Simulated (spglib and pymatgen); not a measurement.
**TmHfF₇ structure problem**

Space group P2₁ (No. 4); a = 5.9157 Å, b = 5.6051 Å, c = 8.0690 Å, α = 90.00°, β = 102.76°, γ = 90.00°

```json
[
 {"atom": "Tm", "site": "2a", "symmetry": "1", "x": "0.3456", "y": "0.8017", "z": "0.3141"},
 {"atom": "Hf", "site": "2a", "symmetry": "1", "x": "0.8127", "y": "0.2923", "z": "0.2257"},
 {"atom": "F", "site": "2a", "symmetry": "1", "x": "0.4594", "y": "0.1052", "z": "0.4777"},
 {"atom": "F", "site": "2a", "symmetry": "1", "x": "0.0741", "y": "0.0673", "z": "0.2309"},
 {"atom": "F", "site": "2a", "symmetry": "1", "x": "0.0512", "y": "0.5490", "z": "0.2411"},
 {"atom": "F", "site": "2a", "symmetry": "1", "x": "0.4564", "y": "0.0099", "z": "0.7889"},
 {"atom": "F", "site": "2a", "symmetry": "1", "x": "0.2439", "y": "0.8021", "z": "0.0253"},
 {"atom": "F", "site": "2a", "symmetry": "1", "x": "0.1327", "y": "0.7976", "z": "0.5222"},
 {"atom": "F", "site": "2a", "symmetry": "1", "x": "0.3816", "y": "0.4985", "z": "0.7829"}
]
```

Task: With the formal charges Tm +3, Hf +4, F -1, give the electrostatic site potentials and the Ewald energy per formula unit.

Result: Ewald energy -161.54 eV per TmHfF7 (-15586 kJ/mol). Potentials: Tm (2a) -29.17 V, Hf (2a) -36.76 V, F (2a at 0.459, 0.105, 0.478) 11.37 V, F (2a at 0.074, 0.067, 0.231) 13.00 V, F (2a at 0.051, 0.549, 0.241) 12.95 V, F (2a at 0.456, 0.010, 0.789) 12.93 V, F (2a at 0.244, 0.802, 0.025) 12.39 V, F (2a at 0.133, 0.798, 0.522) 12.88 V, F (2a at 0.382, 0.498, 0.783) 12.99 V (zero of potential: the cell average). This is the point-charge term alone, without repulsion, polarisation or covalency.

Coordinates from mp-1207968 of the Materials Project (computed, not measured). By spglib and pymatgen, symprec 0.01 Å.
